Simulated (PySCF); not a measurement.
Gas-phase reaction: SiHF + H2 → SiH3F

Energies from PySCF, thermal terms from the rigid-rotor harmonic-oscillator model, ideal gas at 1 bar. † marks an energy on the PBE0/def2-TZVP geometry and frequencies; other levels use their own. 6-31G* has spherical d functions here. All species are closed-shell singlets. B3LYP is the form with VWN-RPA correlation. SiHF: computed as isolated molecules; such fragments, hydroxides, amides, oligomers or adducts are transient or little studied in the gas.

| level | ΔH°(298 K), kJ |
|---|---|
| B3LYP/6-31G* | ? |
| B3LYP/def2-TZVP† | -196 |
| BLYP/def2-TZVP† | -177 |
| HF/6-31G* | -218 |
| PBE0/def2-SVP† | ? |
| LDA/def2-TZVP† | ? |

Q: Some entries are withheld; supply them.

A: 
- B3LYP/6-31G*, ΔH°(298 K), kJ: -194
- PBE0/def2-SVP†, ΔH°(298 K), kJ: -216
- LDA/def2-TZVP†, ΔH°(298 K), kJ: -222
